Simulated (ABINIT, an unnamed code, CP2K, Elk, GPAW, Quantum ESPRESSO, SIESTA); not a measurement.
**One structure in several programs: SrCaI4 (P1, 6 atoms in the cell)**

Self-consistent single point.

```
CELL_PARAMETERS angstrom
      7.28074     0.00000     0.00000
      0.00000     4.66211     0.00000
     -0.03196     0.00000     8.10929
ATOMIC_POSITIONS crystal
  Sr 0.00132 0.00308 0.99831
  Ca 0.00124 0.50009 0.49820
  I  0.23815 0.99865 0.34718
  I  0.76100 0.00304 0.65275
  I  0.24960 0.50046 0.82449
  I  0.74868 0.49467 0.17907
```

Shared settings, as the unnamed code writes them: kpoints.mp_grid.grid = 2 3 2; scf.occupations.method = fixed. Potentials and cutoffs stand in the table.

```csv
code,model,pressure (GPa),largest force (eV/Å),gap on the mesh (eV),cutoff
SIESTA,"LDA PW92, numerical atomic orbitals DZP, PseudoDojo LDA standard norm-conserving potentials (rewritten from UPF to PSML)",-1.76,0.285,3.941,grid 300 Ry
Elk,"LDA (PW92), all-electron FP-LAPW, Elk's shipped species files, default APW+lo basis",–,–,3.618,rgkmax 7
GPAW,"LDA (Perdew-Wang 92), GPAW PAW datasets LDA (gpaw-data 1.0.1)",-1.82,0.320,3.539,600 eV
CP2K,"LDA (Pade form), GPW, DZVP-MOLOPT-SR-GTH basis, GTH-PADE potentials (GTH_POTENTIALS)",-1.76,0.292,3.602,grid 500 Ry
unnamed code,"LDA (PW92), PAW files made with PBE",-1.92,0.337,3.531,default
ABINIT,"LDA (PW92), norm-conserving pseudopotentials (PseudoDojo nc-sr-04 LDA standard)",-1.92,0.340,3.529,72 Ry
Quantum ESPRESSO,"LDA (PW92), PseudoDojo standard norm-conserving (LDA) pseudopotentials",-1.92,0.340,3.529,75 Ry
```

Size of the force on each atom (eV/Å): Sizes of forces hide their directions.

```csv
code,Sr1,Ca2,I3,I4,I5,I6
SIESTA,0.181,0.112,0.285,0.191,0.139,0.110
GPAW,0.111,0.064,0.174,0.227,0.255,0.320
CP2K,0.117,0.070,0.123,0.179,0.217,0.292
unnamed code,0.109,0.063,0.192,0.245,0.272,0.337
ABINIT,0.108,0.063,0.195,0.248,0.275,0.340
Quantum ESPRESSO,0.108,0.063,0.195,0.248,0.275,0.340
```

A dash marks a value that a program does not give, or that is left out as unsure.

Gaps are read on the mesh.

On the unnamed code's run: spin-orbit coupling is off.

The spread over the programs that give each value: pressure within 0.16 GPa; largest force within 0.055 eV/Å; gap on the mesh within 0.412 eV.

SIESTA and CP2K use small atom-centred bases, whose incompleteness enters pressures, forces and empty levels differently from a plane-wave cutoff. Elk treats all electrons, but the usual bases taken here (sphere radii, linearisation, local orbitals, empty states) were not tested for convergence, so the values are no reference for the others. The unnamed code's pressure is given at a fixed set of plane waves, as the other plane-wave codes print theirs. In the gap, SIESTA (by 0.410) lies more than 0.12 eV from the median of the plane-wave programs. In the force vectors, SIESTA (by 0.465) lies more than 0.08 eV/Å from the median of the plane-wave programs.

The starting cell comes from a database of computed structures (which also holds hypothetical and non-ambient phases and stackings), without a prior relaxation at this level. Its atoms were displaced at random from the sites of space group no. 10.

Keys are those of the unnamed code.
